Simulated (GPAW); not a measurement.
Predicting one run from its neighbours: the energy against the mesh, Si (R-3m, 2 atoms in the cell)

```
CELL_PARAMETERS angstrom
      0.00000     2.70735     2.70735
      2.70735     0.00000     2.70735
      2.70735     2.70735     0.00000
ATOMIC_POSITIONS crystal
  Si 0.00533 0.00533 0.00533
  Si 0.25000 0.25000 0.25000
```

Computed with PBEsol, GPAW PAW datasets PBEsol (made by gpaw-setup) (plane waves; GPAW 25.7.0).

Base settings: mode = pw; ecut = 600 eV; xc = PBEsol; kpts = 5 5 5; mesh shift (steps) = 0 0 0; occupations.name = fermi-dirac; occupations.width = 0.01 eV; nbands = -8; convergence.forces = 0.001 eV/Å; convergence.bands = -6.

The last step of the ladder, which sets the zero, is kpts = 23 23 23.

The starting cell has typed, rounded lattice constants, without a prior relaxation at this level. Its lattice was rescaled by up to half a per cent. One atom was moved a little off its site on purpose.

In a gapped crystal the sum over the mesh converges exponentially with the size of the supercell that the mesh stands for: ln(ΔF) = a + b·N.

| kpts | divisions along the first axis | F less the last step's (meV/atom) | ln of it |
|---|---|---|---|
| 6 6 6 | 6 | 13.06 | 2.570 |
| 7 7 7 | 7 | ? | ? |
| 8 8 8 | 8 | 2.17 | 0.775 |
| 9 9 9 | 9 | 0.94 | -0.062 |
| 10 10 10 | 10 | 0.42 | -0.868 |

Problem. Fit the line to the 4 rows given and predict the withheld one.

Solution. Means: x̄ = 8.2500, ȳ = 0.60375. Σ(x − x̄)(y − ȳ) = -7.542 and Σ(x − x̄)² = 8.750, so b = -0.8619 and a = ȳ − b·x̄ = 7.7144; each further division cuts the miss by a factor of 2.4. The largest residual of the fitted rows is 0.044. At x = 7 the line gives 1.681, that is 5.37 meV/atom. The run gave 5.21 meV/atom, a miss of 0.16 meV/atom (3 %). The table is a window of a longer ladder. The rows were chosen because the form fits them, the withheld one included, so this shows the method and is no test of the form.

Left out of this page: 10 runs of the series outside the window shown, repeating another row's setting, or not comparable.
